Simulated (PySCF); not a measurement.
Gas-phase reaction: SiF3 + 3 H + Si2H6 ⇌ 3 SiH3F

Method: PySCF energies plus ideal-gas RRHO corrections (1 bar). † marks an energy on the PBE0/def2-TZVP geometry and frequencies; other levels use their own. 6-31G* has spherical d functions here. Open shells (unrestricted): SiF3 (multiplicity 2), H (multiplicity 2); the rest are closed-shell singlets. B3LYP is the form with VWN-RPA correlation. The harmonic model lacks anharmonicity and excited electronic states, which grow with temperature; levels with a mode under 35 cm⁻¹ are left out. Internal rotation in Si2H6 is treated as a harmonic vibration of one conformer, which makes the entropy rough.

ΔH° and ΔS° at 298 K: B3LYP/6-31G* -796 kJ, -186 J/K; B3LYP/def2-TZVP† -810 kJ, -186 J/K; BLYP/def2-TZVP† -793 kJ, -186 J/K.

With the heat capacities included, give log10 K (1 bar) at 500, 600, 800, 1200, 1600 K from B3LYP/6-31G*, B3LYP/def2-TZVP†, BLYP/def2-TZVP†.


| T (K) | B3LYP/6-31G* | B3LYP/def2-TZVP† | BLYP/def2-TZVP† |
|---|---|---|---|
| 500 | 73.0 | 74.6 | 72.8 |
| 600 | 59.0 | 60.3 | 58.8 |
| 800 | 41.2 | 42.2 | 41.1 |
| 1200 | 23.3 | 24.0 | 23.3 |
| 1600 | 14.3 | 14.8 | 14.3 |
